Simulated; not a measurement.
Checking a run of the program on the (001) slab of HgS (parent structure as set up here; 6 atoms in the cell). The aim is a self-consistent single point with DFT, PBE, plane waves, default PAW files.

Cell that was meant: a = 4.1450 Å, b = 4.1450 Å, c = 23.9134 Å, α = 90.00°, β = 90.00°, γ = 120.00°.

Part of the input:

Input for the program:
```yaml
    - { symbol: S, position: [0.488900, 0.000000, 0.334540] }
    - { symbol: S, position: [1.000000, 0.488900, 0.599275] }
    - { symbol: S, position: [0.511100, 0.511100, 0.466910] }
basis:
  ecutwfc: 40
kpoints:
  mp_grid:
    grid: [6, 6, 1]
```

Output, abridged:

```
   [... lines left out ...]
Symmetry: 1 space group operations
Space group: P1 (ITA 1), of the structure as read, at distance tolerance 7.1e-5 Å
k-points: 20 of 36 (time reversal used)
Initial density: superposition of atomic densities (neutral atoms: chi_scale 0, normalization atom), corrected by the library's trained network
Initial wavefunctions: pseudopotential atomic-orbital guess
Eigensolver: davidson
Functional: x = pbe(κ = 0.804, μ = 0.2195149727645171), c = pbe(β = 0.06672455060314922)
SCF iter   1: F=—  HF=-42635.751493 eV  |F-HF|=—  |Δ(HF+E_count)|=         —  Δρ=7.79e-1  dr2=5.07e3  ethr=1.77e-3  p=0.158 e·Å  D=8.01e-2 V/Å  ΔV_dip=-1.92 eV  dr2_dipole=1.14e1  V_vac-E_F(+/−)=-4.78/-2.87 eV  ⟨swp⟩=9.6  Hψ=4981  notcnv=0
all-band conjugate gradients solve this SCF's bands
efield: sawtooth ramp at fractional position 0.9500 (placed from the atoms, in the widest stretch of the axis that holds none …
   [... lines left out ...]
WARN: efield: at this solve's end the planar-averaged density reaches 2.76e-3 e/Å³ inside the ramp window [0.9082, 0.0918] (bound 1e-5 e/Å³) …
SCF 1 converged in 19 iterations: F = -40269.711346 eV  dr2 = 6.89e-8
the forces of this run sum to 4.138e-2 eV/Å along one axis, over √6 times 1.000e-2 eV/Å (the walk's relax.f_tol, or that key's default on a run that moves no …
Free energy (F): -40269.711346 eV
Internal energy: -40269.687098 eV  (E = F + TS)
E sigma→0 (E₀):  -40269.699222 eV
Entropy (-TS):   -0.024248 eV (-4.041 meV/atom)
Fermi energy:    1.414397 eV
Dipole field:    D = 0.007490 V/Å  (p = 0.014729 e·Å, saw-weighted, corrected)
Work function:   Φ+ = withheld (plateau slope 1.1e0 eV/Å)   Φ− = withheld (plateau slope 9.1e-1 eV/Å)
   [... lines left out ...]
Levels:          The Fermi level and band energies are counted from a zero that moves with the ramp; work functions are not
   [... lines left out ...]
--- Forces (eV/Å), atoms counted from 1 ---
  atom   1  Hg    -2.71424432    -0.06866236    -0.61071186
  atom   2  Hg     0.60075651    -3.22084632    12.25572048
  atom   3  Hg    19.73672919   -10.21153523     0.07623996
  atom   4  S     20.53773648    13.49235541   -13.98796627
  atom   5  S    -18.59516464    32.35018473     0.56206615
  atom   6  S    -19.60718891   -32.30372426     1.66665934
```

Question: Is anything amiss in this input, and did it matter?

Answer: The run is not sound. The fault is this: a cutoff meant in Ry typed as a bare number, read as eV. A bare number is read in the key's own unit, and eV, Ry (13.6 eV) and Ha (27.2 eV) lie far apart, so the setting ends up far from the one that was meant. To fix it, convert the value to the unit that the key expects. The run converged in 19 iterations without an error; against the sound input the free energy goes up by 646 eV/atom and the largest force goes from 1.361 to 37.83 eV/Å.

The sound input it was made from differs as follows (other fixes are possible):
```diff
-basis:
-  ecutwfc: 40
```

With that input, the run converged in 10 iterations: free energy E − TS (on the zero of these files) -44144.7826 eV; Fermi level (on the code's own zero) 0.17 eV; largest force (vector length) 1.361 eV/Å (DFT, PBE, plane waves, default PAW files).

On the sound input: the starting cell was generated: these elements placed on a structure prototype, without a prior relaxation; it need not be a known phase or ordering of this composition. The slab is cut from that crystal, and its faces are unrelaxed. Spin polarisation is off, though cut faces can carry moments; the slab shows no gap. Forces in this geometry exceed 1 eV/Å.
